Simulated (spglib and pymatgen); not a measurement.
An unreduced description of a crystal follows.

```xyz
6
Lattice="3.4106 3.4106 0.0000 3.4106 3.4106 6.8211 0.0000 -3.4106 3.4106" Properties=species:S:1:pos:R:3 pbc="T T T"
Cd     3.9372     2.3691     3.8104
Ni     6.4913     4.9233     8.0773
Ni     6.4913     3.2255     9.7751
Ni     4.7936     3.2255     8.0773
Ni     4.7936     1.5127     6.3645
Sc     2.2319     0.6638     5.5156
```

Question: Determine the space group and list the independent atoms.

Answer: Cubic, point group -43m, Pearson symbol cF24; the primitive cell holds 6 atoms. Sites, in one of the equivalent choices of origin:

Space group F-43m (No. 216); a = b = c = 6.821 Å, α = β = γ = 90.00°

```csv
atom,site,symmetry,x,y,z
Sc,4a,-43m,0.0000,0.0000,0.0000
Cd,4c,-43m,0.2500,0.2500,0.2500
Ni,16e,.3m,0.6245,0.6245,0.6245
```

Structure: Materials Project mp-1077397, relaxed with DFT. Analysis: spglib and pymatgen, 0.01 Å.
